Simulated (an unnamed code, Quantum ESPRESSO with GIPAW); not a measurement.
# Shieldings and field gradients in Na3WClO4, part 2 of 2

Aim: the magnetic shielding tensor of every site in Na3WClO4 and the field gradients at its nuclei.

Quantum ESPRESSO with GIPAW; PBEsol.

So far. Step 3 (GIPAW: job nmr): An axis of order three or more runs through W, Cl and Na(2), so two principal values coincide and the skew is ±1. In this run the largest span is that of O (site symmetry m), with principal values -249.6, -210.8 and 29.5 ppm. On O the most shielded direction lies along its short bond to W: a field along the bond can't mix the bonding orbital with those across it, so the paramagnetic term is smallest there.

### Step 4. Field gradients

Level of this step: DFT, PBEsol, plane-wave PAW, default files, scalar-relativistic, field gradients (unnamed code).

23Na, 35Cl and 17O have a quadrupole moment, which couples to the field gradient and broadens the lines. The gradient is a property of the ground-state density and needs no response; it is taken from a second code that counts the whole PAW charge. C_Q = eQV_zz/h, with Q = 0.104 barn for 23Na, -0.08112 barn for 35Cl, -0.02558 barn for 17O.

This step: DFT, PBEsol, plane-wave PAW, default files (PAW set soft_2), scalar-relativistic, field gradients (unnamed code), on the same atoms.

File input.yaml:

```yaml
crystal:
  lattice:
    - [7.5181, 0.0, 0.0]
    - [0.0, 7.5181, 0.0]
    - [0.0, 0.0, 5.36]
  atoms:
    - { symbol: W, position: [0.5, 0.5, 0.5] }
    - { symbol: W, position: [0.0, 0.0, 0.5] }
    - { symbol: Cl, position: [0.0, 0.5, 0.1553013764] }
    - { symbol: Cl, position: [0.5, 0.0, 0.8446986236] }
    - { symbol: Na, position: [0.75, 0.75, 0.0] }
    - { symbol: Na, position: [0.25, 0.75, 0.0] }
    - { symbol: Na, position: [0.25, 0.25, 0.0] }
    - { symbol: Na, position: [0.75, 0.25, 0.0] }
    - { symbol: Na, position: [0.0, 0.5, 0.640254364] }
    - { symbol: Na, position: [0.5, 0.0, 0.359745636] }
    - { symbol: O, position: [0.0, 0.8102827609, 0.6991744852] }
    - { symbol: O, position: [0.6897172391, 0.5, 0.6991744852] }
    - { symbol: O, position: [0.0, 0.1897172391, 0.6991744852] }
    - { symbol: O, position: [0.3102827609, 0.5, 0.6991744852] }
    - { symbol: O, position: [0.5, 0.6897172391, 0.3008255148] }
    - { symbol: O, position: [0.1897172391, 0.0, 0.3008255148] }
    - { symbol: O, position: [0.5, 0.3102827609, 0.3008255148] }
    - { symbol: O, position: [0.8102827609, 0.0, 0.3008255148] }
kpoints:
  mp_grid: { grid: [3, 3, 3] }
scf:
  occupations: { method: fixed }
hamiltonian:
  xc: pbesol
  pseudopotentials: { kind: paw, frozen_core: stored }
output:
  forces: false
  stress: false
  efg: { quadrupole_moments_barn: { Cl: -0.08112, Na: 0.104, O: -0.02558 } }
```

On the command line:

```
$ dft run input.yaml --threads 8 --pin off --max-ram 16384MiB --backend cpu --events-out ev --progress --plain --runs-dir out
```

What it wrote:

```text
[... set-up, SCF cycles and energies left out ...]
--- PAW observables at the nuclei: V_zz in 10²¹ V/m², potentials from the cell's mean, atoms counted from 1 ---
  atom   1  W  V_zz =    -9.657211   η = 0.0000   by run symmetry: allowed
  atom   2  W  V_zz =    -9.657211   η = 0.0000   by run symmetry: allowed
  atom   3  Cl V_zz =    -1.676852   η = 0.0000   by run symmetry: allowed   C_q = +3.2891 MHz
  atom   4  Cl V_zz =    -1.676852   η = 0.0000   by run symmetry: allowed   C_q = +3.2891 MHz
  atom   5  Na V_zz =    -0.496593   η = 0.5023   by run symmetry: allowed   C_q = -1.2488 MHz
  atom   6  Na V_zz =    -0.496593   η = 0.5023   by run symmetry: allowed   C_q = -1.2488 MHz
  atom   7  Na V_zz =    -0.496593   η = 0.5023   by run symmetry: allowed   C_q = -1.2488 MHz
  atom   8  Na V_zz =    -0.496593   η = 0.5023   by run symmetry: allowed   C_q = -1.2488 MHz
  atom   9  Na V_zz =    +0.487728   η = 0.0000   by run symmetry: allowed   C_q = +1.2265 MHz
  atom  10  Na V_zz =    +0.487728   η = 0.0000   by run symmetry: allowed   C_q = +1.2265 MHz
  atom  11  O  V_zz =    +1.219967   η = 0.9040   by run symmetry: allowed   C_q = -0.7546 MHz
  atom  12  O  V_zz =    +1.219967   η = 0.9040   by run symmetry: allowed   C_q = -0.7546 MHz
  atom  13  O  V_zz =    +1.219967   η = 0.9040   by run symmetry: allowed   C_q = -0.7546 MHz
  atom  14  O  V_zz =    +1.219967   η = 0.9040   by run symmetry: allowed   C_q = -0.7546 MHz
  atom  15  O  V_zz =    +1.219967   η = 0.9040   by run symmetry: allowed   C_q = -0.7546 MHz
  atom  16  O  V_zz =    +1.219967   η = 0.9040   by run symmetry: allowed   C_q = -0.7546 MHz
  atom  17  O  V_zz =    +1.219967   η = 0.9040   by run symmetry: allowed   C_q = -0.7546 MHz
  atom  18  O  V_zz =    +1.219967   η = 0.9040   by run symmetry: allowed   C_q = -0.7546 MHz
[the lines on potentials at the nuclei are left out]
```

Elapsed: 4.5 s, on 8 threads of Arm Neoverse N1, shared host; peak memory 0.97 GiB.

Among nuclei of half-integer spin the second-order effect is largest for 35Cl on Cl (spin 3/2, C_Q 3.29 MHz): at 9.4 T it moves the centre of gravity of the MAS line by -175 ppm from δ_iso, and by a quarter of that at twice the field, by δ_Q = −(3/40)(C_Q/ν0)²(1 + η²/3)[I(I+1) − 3/4]/[I²(2I−1)²] × 10⁶ ppm with ν0 = 39.3 MHz.

### Step 5. From shieldings to shifts

A shielding is counted from the bare nucleus and a shift from a reference compound, with the opposite sign. A fitted line does better than one reference, as its slope takes up part of the functional's error.

To turn shieldings into shifts, lines fitted to measured solids are used. 23Na: δ = (539.3 − σ), zero at aqueous Na+, fitted to 4 measured values, from Na2Si2O5, NaCl, NaF and NaI, with a scatter of 2.1 ppm r.m.s., on σ without the shape term; 35Cl: δ = (909.6 − σ) / 1.084, zero at aqueous Cl-, fitted to 5 measured values, from AlCl3, CuCl, KCl, LiCl and NaCl, with a scatter of 4.3 ppm r.m.s., with σ taken with the shape term of a sphere (5.3 ppm here). Kinds of site that fitted badly were split off after the misses were seen, so the scatter is that of the points kept. Sites of another kind, or outside the range of a line, get no shift.

Covalently bonded atoms count as neighbours within 1.18 times the sum of their radii. Otherwise a cation's neighbours lie within 1.2 times its shortest bond (1.3 for large cations, each anion's radius taken off where they differ), and an anion's are the cations that count it.

```csv
site,atom no.,atoms in cell,surroundings,bonds (Å),δ_iso (ppm),C_Q (MHz),η_Q
W,1,2,WO4,1.782,-,-,-
Cl,3,2,bound to Na6,2.60 to 2.79,-83.5,3.29,0.00
Na(1),5,4,NaO4Cl2,2.52 to 2.79,-,-1.25,0.50
Na(2),9,2,NaO4Cl2,2.35 to 2.76,8.2,1.23,0.00
O,11,8,bound to WNa3,1.78 to 2.52,-,-0.75,0.90
```

The 2 Na sites spread over 18.6 ppm in shielding, from Na(2) (least shielded) to Na(1).

Simulated spectrum: 23Na fast MAS, 16.4 T (184.8 MHz), central transition to second order, lines broadened by 0.8 ppm; the axis counts ppm from the isotropic position of Na(1), as −Δσ; rigid lattice, with dipolar and J couplings and satellite transitions left out.

offset (ppm), intensity and a bar:
```
     22.3       0.00 
     21.4       0.00 
     20.4       0.00 
     19.5       0.01 
     18.7       0.11 ###
     17.9       0.52 ################
     17.8       0.52 ###############
     16.9       0.38 ###########
     16.0       0.07 ##
     15.1       0.01 
     14.2       0.00 
     13.4       0.00 
     12.5       0.00 
     11.6       0.00 
     10.7       0.00 
      9.8       0.00 
      8.9       0.00 
      8.0       0.00 
      7.2       0.00 
      6.3       0.00 
      5.3       0.00 
      4.5       0.00 
      3.6       0.00 
      2.7       0.00 
      1.8       0.01 
      0.9       0.02 #
      0.0       0.24 #######
     -0.9       0.94 ############################
     -1.1       1.00 ##############################
     -1.7       0.81 ########################
     -2.6       0.20 ######
     -3.5       0.02 #
     -4.4       0.01 
     -5.3       0.00 
     -6.2       0.00 
     -7.0       0.00
```

Most prominent maxima (ppm: height): 17.9: 0.52, -1.1: 1.00.

Simulated spectrum: 35Cl fast MAS, 9.4 T (39.3 MHz), central transition to second order, lines broadened by 5.4 ppm; rigid lattice, with dipolar and J couplings and satellite transitions left out.

δ (ppm), intensity and a bar:
```
     -110       0.00 
     -124       0.00 
     -137       0.02 #
     -148       1.00 ##############################
     -151       0.75 #######################
     -164       0.39 ############
     -178       0.30 #########
     -192       0.26 ########
     -205       0.24 #######
     -219       0.22 #######
     -233       0.21 ######
     -246       0.21 ######
     -260       0.20 ######
     -274       0.20 ######
     -288       0.21 ######
     -300       0.22 ######
     -314       0.23 #######
     -328       0.27 ########
     -341       0.33 ##########
     -355       0.73 ######################
     -356       0.75 ######################
     -369       0.05 #
     -382       0.04 #
     -396       0.04 #
     -410       0.03 #
     -424       0.03 #
     -436       0.03 #
     -450       0.03 #
     -464       0.03 #
     -477       0.03 #
     -491       0.03 #
     -505       0.03 #
     -518       0.03 #
     -532       0.00 
     -546       0.00 
     -559       0.00
```

Most prominent maxima (ppm: height): -148: 1.00, -356: 0.75.

### Step 6. What the settings change

Each row names what was changed: GIPAW's default projectors test the reconstruction.

Changes of σ_iso (ppm) against the run above (PBEsol, cutoffs 75 and 480 Ry, mesh 2×2×3).

```csv
run,f-sum miss,W,Cl,Na(1),Na(2),O
GIPAW's own projectors,0.0096,-0.8,-0.0,-17.9,-22.8,-5.0
```

### Step 7. Summary of results

| Quantity | Value |
| --- | --- |
| 23Na shielding without shape term | 531.2, 549.8 ppm |
| 23Na size of C_Q | 1.23, 1.25 MHz |
| 35Cl shift | -83.5 ppm |
| 35Cl size of C_Q | 3.29 MHz |
| 17O shielding without shape term | -143.6 ppm |
| 17O size of C_Q | 0.75 MHz |
| 183W shielding without shape term | 876 ppm |

What this shows: 23Na has 2 sites, in the ratio 1:2: Na(2) (NaO4Cl2) at a shielding of 531.2 and Na(1) (NaO4Cl2) at a shielding of 549.8 ppm, shape term left out. A shift needs a reference, δ = σ_ref − σ, fixed on measured compounds; these shieldings lie outside the range that the measured compounds cover for Na(1), so shieldings are compared here. 35Cl has one site (bound to Na6), with isotropic shift -83.5 ppm and C_Q 3.29 MHz. A finer mesh and a higher cutoff were not carried through on these files. Spin-orbit coupling is missing, which matters for W and for the light atoms bound to such centres. The scalar-relativistic files are used with non-relativistic response operators, which weighs most on the heavy atoms' own shieldings. In PBE checks against another PAW code, field gradients made this way came out (cores as stored) 4 to 9 % larger on O (three silicas and corundum) and 6 % smaller on Al (corundum alone). This build of gipaw.x prints that it is not audited and that its numbers are no references by themselves. It also reports spline_ps as false although the input sets it; why was not traced. The field gradients use PAW files made for PBE. Without spin-orbit coupling, gradients at and beside the heavy atoms are unsure.

[Banner, clock, file and message-heading lines were taken out of the pw.x and gipaw.x logs.]

[Logs are printed without paths, hosts, clocks, repeated set-up lines and the standing remarks that a program may print on its own settings, such as how far it seeks lower states.]

[Hosts, paths, dates, database ids (printed as entryN), source tags and the programs' standing remarks are cut or masked in the printed files.]

[Where no reference line passes its bar on scatter, no shift is given, so a measured shift of this compound may stand uncompared.]

[This study's Quantum ESPRESSO runs used a patched development version (8.0dev).]
